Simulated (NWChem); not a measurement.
```csv
,SMILES,formula,geometry optimised at
A,CC#C[SiH3],C3H6Si,B3LYP/6-31G* (spherical d)
B,C1C(C=CC=1)=O,C5H4O,PBE0/def2-SVP
C,C#C[C@@H]1C=CO1,C5H4O,PBE0/def2-SVP
D,C#CC[SiH3],C3H6Si,B3LYP/6-31G* (spherical d)
```

Task: Rank by dipole moment, lowest first, as NWChem gives it at PBE/def2-TZVP. Flexible species stand in one conformer each, which need not be the lowest.

Result: D (0.72 D), C (1.10 D), A (1.71 D), B (3.03 D)
